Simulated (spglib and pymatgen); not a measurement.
# MgFe₂Mo₂(ClO₄)₂ in C2/m

Space group C2/m (No. 12); a = 10.066 Å, b = 10.033 Å, c = 5.175 Å, α = 90.00°, β = 91.21°, γ = 90.00°

| atom | site | symmetry | x | y | z |
|---|---|---|---|---|---|
| Mg | 2b | 2/m | 0.0000 | 0.5000 | 0.0000 |
| Fe | 4i | m | 0.2484 | 0.0000 | 0.6885 |
| Mo | 4h | 2 | 0.5000 | 0.2420 | 0.5000 |
| Cl | 4i | m | 0.2713 | 0.0000 | 0.1895 |
| O | 8j | 1 | 0.1189 | 0.1567 | 0.6629 |
| O | 8j | 1 | 0.0820 | 0.3649 | 0.2654 |

### Question
How many optical modes are there at Γ, of which symmetry, and which show in IR and Raman spectra?

### Answer
Point group 2/m, 15 atoms in the primitive cell, 45 modes. Γ = 11Ag + 10Bg + 10Au + 14Bu. Acoustic: Au + 2Bu. IR active: 9Au + 12Bu. Raman active: 11Ag + 10Bg. Silent: none. (Labels as in phonopy's character tables, standard setting.)

### Question
Which tensor components does the point group allow?

### Answer
```
Quantity                                                                                                     Value
------------------------  ----------------------------------------------------------------------------------------
Point group                                                                                                    2/m
Centre of inversion                                                                                            yes
Chiral (Sohncke) group                                                                                          no
Spontaneous polarisation                                                                                 forbidden
Dielectric tensor                                                       4 independent; non-zero ε11, ε22, ε33, ε13
Piezoelectric tensor                                                                                      all zero
Elastic tensor            13 independent; non-zero C11, C12, C13, C15, C22, C23, C25, C33, C35, C44, C46, C55, C66
```

(Cartesian frame: b along y, a along x; Voigt indices.)

Coordinates from mp-2226692 of the Materials Project (computed, not measured). (spglib and pymatgen; tolerance 0.01 Å.)
